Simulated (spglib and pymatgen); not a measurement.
**Tl₂HgGeTe₄ in I-42m**

Space group I-42m (No. 121); a = 8.5978 Å, b = 8.5978 Å, c = 7.2073 Å, α = 90.00°, β = 90.00°, γ = 90.00°

| atom | site | symmetry | x | y | z |
|---|---|---|---|---|---|
| Tl | 4c | 222. | 0.0000 | 0.5000 | 0.0000 |
| Ge | 2a | -42m | 0.0000 | 0.0000 | 0.0000 |
| Hg | 2b | -42m | 0.0000 | 0.0000 | 0.5000 |
| Te | 8i | ..m | 0.1744 | 0.1744 | 0.2227 |

What layers does a cut along (110) meet, and what is the surface unit cell?

Surface mesh 7.067 Å × 7.067 Å, angle 118.7°, area 43.82 Å². The stacking repeats (up to a lateral shift) every 6.080 Å. Layers (atoms within 0.1 Å grouped), per mesh:

| layer | height (Å) | atoms | gap to next (Å) |
|---|---|---|---|
| 1 | 0.00 | Te | 0.92 |
| 2 | 0.92 | Tl2 | 0.92 |
| 3 | 1.84 | Te | 2.12 |
| 4 | 3.96 | Ge Hg Te2 | 2.12 |

Structure: Materials Project mp-569246, relaxed with DFT. By spglib and pymatgen, symprec 0.01 Å.
